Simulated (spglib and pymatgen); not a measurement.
The cell below is in an arbitrary setting: basis, origin, orientation and order of atoms are not standard.

```
EuF2
1.0
   -6.08363     2.33504     2.83092
   -4.16976    -4.02175     0.30002
   -1.98257     2.26350     2.78777
Eu F
1 2
Direct
  0.05086   0.98055   0.00631
  0.05086   0.73055   0.50631
  0.05086   0.23055   0.50631
```

### Question
What is the symmetry of this crystal? Give space group, standard cell and sites.

### Answer
Cubic, point group m-3m, Pearson symbol cF12, fluorite structure; the primitive cell holds 3 atoms. Sites, in one of the equivalent choices of origin:

Space group Fm-3m (No. 225); a = b = c = 5.8010 Å, α = β = γ = 90.00°

```tsv
atom	site	symmetry	x	y	z
Eu	4a	m-3m	0.0000	0.0000	0.0000
F	8c	-43m	0.2500	0.2500	0.2500
```

Coordinates from mp-504731 of the Materials Project (computed, not measured). (spglib and pymatgen; tolerance 0.01 Å.)
